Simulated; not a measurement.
The multiplicity was assumed; other spin states weren't computed. The geometry has C3v symmetry (within 0.05 Å) and had no frequency check at the DFT level, so a distortion to lower symmetry isn't ruled out.

Species: KAl13 (charge 0, multiplicity 1).

Method: B3LYP-D3(BJ)/def2-SVP. No frequencies were computed at this level.

Input for the program:
```yaml
crystal:
  periodic: [false, false, false]
  atoms:
    - { symbol: Al, position_ang: [0.1401, -0.3707, 0.0655] }
    - { symbol: Al, position_ang: [-1.1564, 1.6967, 1.2112] }
    - { symbol: Al, position_ang: [0.9409, 2.1007, -0.6009] }
    - { symbol: Al, position_ang: [-0.6886, -2.7911, 0.7113] }
    - { symbol: Al, position_ang: [1.7304, -1.7904, 1.618] }
    - { symbol: Al, position_ang: [-1.4978, 1.0981, -1.5082] }
    - { symbol: Al, position_ang: [1.4777, 0.9922, 1.9369] }
    - { symbol: Al, position_ang: [-0.6581, -0.6954, 2.5808] }
    - { symbol: Al, position_ang: [1.3882, -2.3862, -1.0714] }
    - { symbol: Al, position_ang: [-1.2315, -1.6869, -1.8039] }
    - { symbol: Al, position_ang: [0.904, 0.0076, -2.4544] }
    - { symbol: Al, position_ang: [2.7493, -0.0499, -0.3289] }
    - { symbol: Al, position_ang: [-2.5325, -0.6294, 0.4487] }
    - { symbol: K, position_ang: [-1.5656, 4.5046, -0.8047] }
basis:
  gaussian: { orbitals: def2-svp }
hamiltonian:
  xc: b3lyp
  dispersion: d3bj
relax:
  max_steps: 150
```

Output:

```
Functional definition: B3LYP
2444 factors; integrals over basis functions are off by at most 3.9e-4 eV
mean field evaluation 1: about -102050.9582 eV, gradient 6.2e1 eV
mean field evaluation 2: about -101910.2164 eV, gradient 1.8e2 eV
mean field evaluation 4: about -102042.1692 eV, gradient 7.5e1 eV
mean field evaluation 8: about -102065.4753 eV, gradient 4.7e-1 eV
mean field evaluation 16: about -102065.5010 eV, gradient 3.2e-3 eV
mean field -102065.50095737 eV, -3750.8379777021 hartree, gradient 5.2e-5 eV, S^2 0.000000; 0 other end points of the search recorded, 0 dependent functions left out
reference -102065.50128902 eV, -3750.8379898898 hartree; 94, 94 occupied and 164, 164 virtual orbitals, 2444 factors
relax step   1: F+E_penalty+E_count = -102068.31545929 eV  Δ(F+E_penalty+E_count) = +0.000e0 eV  max|allowed force component| = 5.353e-1 eV/Å  Δτ_max = 0.0000 Å  (37 SCF iters, accepted)
these checks for a lower state are left out or cut short: starts, cluster_reference, orbital_swaps, neighbouring_geometries, increment
2444 factors; integrals over basis functions are off by at most 5.0e-4 eV
mean field -102065.48048336 eV, -3750.8372252962 hartree, gradient 3.4e-5 eV, S^2 0.000000; 0 other end points of the search recorded, 0 dependent functions left out
reference -102065.48081040 eV, -3750.8372373145 hartree; 94, 94 occupied and 164, 164 virtual orbitals, 2444 factors
relax step   2: F+E_penalty+E_count = -102068.31481491 eV  Δ(F+E_penalty+E_count) = +6.444e-4 eV  max|allowed force component| = 4.507e-1 eV/Å  Δτ_max = 0.1400 Å  (40 SCF iters, rejected (line search))
these checks for a lower state are left out or cut short: starts, cluster_reference, orbital_swaps, neighbouring_geometries, increment
2444 factors; integrals over basis functions are off by at most 4.4e-4 eV
mean field evaluation 32: about -102065.6035 eV, gradient 1.3e-1 eV
mean field -102065.60377019 eV, -3750.8417560036 hartree, gradient 1.1e-5 eV, S^2 0.000000; 0 other end points of the search recorded, 0 dependent functions left out
reference -102065.60410016 eV, -3750.8417681298 hartree; 94, 94 occupied and 164, 164 virtual orbitals, 2444 factors
relax step   3: F+E_penalty+E_count = -102068.43008733 eV  Δ(F+E_penalty+E_count) = -1.146e-1 eV  max|allowed force component| = 1.921e-1 eV/Å  Δτ_max = 0.0685 Å  (38 SCF iters, accepted)
these checks for a lower state are left out or cut short: starts, cluster_reference, orbital_swaps, neighbouring_geometries, increment
2444 factors; integrals over basis functions are off by at most 4.5e-4 eV
mean field -102065.61696394 eV, -3750.8422408647 hartree, gradient 6.6e-5 eV, S^2 0.000000; 0 other end points of the search recorded, 0 dependent functions left out
reference -102065.61729343 eV, -3750.8422529735 hartree; 94, 94 occupied and 164, 164 virtual orbitals, 2444 factors
relax step   4: F+E_penalty+E_count = -102068.44210867 eV  Δ(F+E_penalty+E_count) = -1.202e-2 eV  max|allowed force component| = 8.549e-2 eV/Å  Δτ_max = 0.0267 Å  (37 SCF iters, accepted)
these checks for a lower state are left out or cut short: starts, cluster_reference, orbital_swaps, neighbouring_geometries, increment
2444 factors; integrals over basis functions are off by at most 4.5e-4 eV
mean field -102065.62466057 eV, -3750.8425237109 hartree, gradient 7.1e-5 eV, S^2 0.000000; 0 other end points of the search recorded, 0 dependent functions left out
reference -102065.62498976 eV, -3750.8425358081 hartree; 94, 94 occupied and 164, 164 virtual orbitals, 2444 factors
relax step   5: F+E_penalty+E_count = -102068.44707252 eV  Δ(F+E_penalty+E_count) = -4.964e-3 eV  max|allowed force component| = 2.846e-2 eV/Å  Δτ_max = 0.0257 Å  (37 SCF iters, accepted)
these checks for a lower state are left out or cut short: starts, cluster_reference, orbital_swaps, neighbouring_geometries, increment
2444 factors; integrals over basis functions are off by at most 4.5e-4 eV
mean field -102065.62548783 eV, -3750.8425541120 hartree, gradient 7.3e-5 eV, S^2 0.000000; 0 other end points of the search recorded, 0 dependent functions left out
reference -102065.62581696 eV, -3750.8425662072 hartree; 94, 94 occupied and 164, 164 virtual orbitals, 2444 factors
relax step   6: F+E_penalty+E_count = -102068.44735993 eV  Δ(F+E_penalty+E_count) = -2.874e-4 eV  max|allowed force component| = 5.171e-3 eV/Å  Δτ_max = 0.0050 Å  (39 SCF iters, accepted)
2444 factors; integrals over basis functions are off by at most 4.5e-4 eV
mean field evaluation 64: about -102065.6249 eV, gradient 3.6e-1 eV
mean field -102065.62548783 eV, -3750.8425541120 hartree, gradient 7.3e-5 eV, S^2 0.000000; 1 other end points of the search recorded, 0 dependent functions left out
reference -102065.62581696 eV, -3750.8425662072 hartree; 94, 94 occupied and 164, 164 virtual orbitals, 2444 factors
Total energy: -102068.44768905 eV, -3750.9462680940 hartree
Atom 0 at     0.094480    -0.273225     0.049078 Å, force     0.005053    -0.002713    -0.000822 eV/Å
Atom 1 at    -1.170253     1.658349     1.308146 Å, force     0.000260     0.003290    -0.000657 eV/Å
Atom 2 at     1.054164     2.086572    -0.603988 Å, force    -0.000523     0.002050    -0.000557 eV/Å
Atom 3 at    -0.715016    -2.728880     0.702179 Å, force     0.005171    -0.000455    -0.001025 eV/Å
Atom 4 at     1.703237    -1.731382     1.598386 Å, force    -0.004303    -0.001864    -0.003588 eV/Å
Atom 5 at    -1.533253     1.015834    -1.564948 Å, force     0.000546     0.004316    -0.000238 eV/Å
Atom 6 at     1.482721     1.003939     1.951184 Å, force     0.000730    -0.001434     0.000524 eV/Å
Atom 7 at    -0.664449    -0.720524     2.596586 Å, force     0.000745     0.000650    -0.001087 eV/Å
Atom 8 at     1.362796    -2.332950    -1.074573 Å, force    -0.002951    -0.000051     0.004888 eV/Å
Atom 9 at    -1.224771    -1.707615    -1.813123 Å, force    -0.000031    -0.000305     0.001208 eV/Å
Atom 10 at     0.920913     0.005339    -2.484504 Å, force    -0.000522    -0.000946     0.001583 eV/Å
Atom 11 at     2.754881    -0.063235    -0.335887 Å, force    -0.003988     0.002222     0.000320 eV/Å
Atom 12 at    -2.524224    -0.650519     0.465850 Å, force    -0.000715    -0.003184    -0.000318 eV/Å
Atom 13 at    -1.541125     4.438197    -0.794388 Å, force     0.000529    -0.001577    -0.000231 eV/Å
Dipole moment:    -0.736832     2.122274    -0.379945 e Å
```

Cost: roughly 6 core-minutes.
